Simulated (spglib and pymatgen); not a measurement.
TbFeC$_{2}$ structure problem

An unreduced description of a crystal follows.

```cif
data_C2FeTb
_chemical_formula_sum 'C2 Fe1 Tb1'
_space_group_name_H-M_alt 'P 1'
_space_group_IT_number 1
_cell_length_a 3.75054
_cell_length_b 5.22942
_cell_length_c 5.22942
_cell_angle_alpha 110.351
_cell_angle_beta 78.918
_cell_angle_gamma 44.176
loop_
_space_group_symop_operation_xyz
  'x, y, z'
loop_
_atom_site_label
_atom_site_type_symbol
_atom_site_fract_x
_atom_site_fract_y
_atom_site_fract_z
_atom_site_occupancy
C1 C 0.45410 0.18142 0.05485 1
C2 C 0.83398 0.49148 0.36491 1
Fe1 Fe 0.14404 0.02711 0.90054 1
Tb1 Tb 0.64404 0.12715 0.50058 1
```

Task: Determine the space group and list the independent atoms.

Result: Orthorhombic, point group mm2, Pearson symbol oS8; the primitive cell holds 4 atoms. Sites, in one of the equivalent choices of origin:

Space group Amm2 (No. 38); a = 3.6442 Å, b = 4.5380 Å, c = 5.9727 Å, α = β = γ = 90.00°

```csv
atom,site,symmetry,x,y,z
Tb,2a,mm2,0.0000,0.0000,0.9916
Fe,2b,mm2,0.5000,0.5000,0.8916
C,4e,m..,0.5000,0.3450,0.2009
```

The structure is the DFT-relaxed one (GGA, GGA+U or r2SCAN) of Materials Project entry mp-999122. (spglib and pymatgen; tolerance 0.01 Å.)
